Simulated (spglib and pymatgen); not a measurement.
A powder of TePdSe is trigonal.

Simulated powder pattern, Fe Kα, λ = 1.93735 Å (kinematic, ideal powder, no thermal factors, no anomalous dispersion; the 18 strongest lines at most, above 1 %, up to 2θ = 90°):

```json
[
 {"2θ (°)": "22.21", "I/Imax (%)": "15"},
 {"2θ (°)": "33.09", "I/Imax (%)": "2.7"},
 {"2θ (°)": "40.22", "I/Imax (%)": "100"},
 {"2θ (°)": "45.32", "I/Imax (%)": "2.3"},
 {"2θ (°)": "57.25", "I/Imax (%)": "36"},
 {"2θ (°)": "59.11", "I/Imax (%)": "35"},
 {"2θ (°)": "63.95", "I/Imax (%)": "5.3"},
 {"2θ (°)": "70.60", "I/Imax (%)": "2.2"},
 {"2θ (°)": "73.92", "I/Imax (%)": "17"},
 {"2θ (°)": "77.50", "I/Imax (%)": "3.3"},
 {"2θ (°)": "80.22", "I/Imax (%)": "11"},
 {"2θ (°)": "86.89", "I/Imax (%)": "12"}
]
```

Question: Assign Miller indices and find the cell.

Answer: Centring P, a = 3.9274 Å, b = 3.9274 Å, c = 5.0289 Å, α = 90.00°, β = 90.00°, γ = 120.00°. Lines: 22.21° (0001), 33.09° (1 0 -1 0), 40.22° (0 1 -1 1)+(1 0 -1 1), 45.32° (0002), 57.25° (1 0 -1 2)+(0 1 -1 2), 59.11° (1 1 -2 0), 63.95° (1 1 -2 1), 70.60° (0003), 73.92° (2 0 -2 1)+(0 2 -2 1), 77.50° (1 1 -2 2), 80.22° (1 0 -1 3)+(0 1 -1 3), 86.89° (0 2 -2 2)+(2 0 -2 2). The structure behind the pattern has space group P3m1 (No. 156); the lines alone need not fix it.

Structure: Materials Project mp-1217263, relaxed with DFT. By spglib and pymatgen, symprec 0.01 Å.
